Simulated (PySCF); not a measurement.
A family of related molecules: binary hydrides. Isolated molecules, 0 K electronic values unless said otherwise. Strings in code marks are SMILES.

Calculation: PySCF 2.14.0 with TPSSh-D3(BJ)/def2-TZVP // PBE0-D3(BJ)/def2-TZVP. Delta-SCF ions had no search for a lower state. 

```tsv
species	vertical ionisation energy (Delta-SCF) (eV)	HOMO (eV)	hole reorganisation energy (four-point) (eV)	LUMO (eV)
`[SiH4]`	12.41	-9.29	–	–
`[GeH4]`	…	-9.08	1.588	–
`Br`	11.73	-8.06	0.028	-0.57
`I`	…	-7.33	0.010	…
`[AlH3]`	11.11	-8.04	–	…
`[NaH]`	7.38	-4.62	–	-1.49
```

Problem. Some entries are withheld; supply them.

Solution. 
- `[GeH4]`, vertical ionisation energy (Delta-SCF) (eV): 12.15
- `I`, vertical ionisation energy (Delta-SCF) (eV): 10.57
- `I`, LUMO (eV): -1.20
- `[AlH3]`, LUMO (eV): -2.01
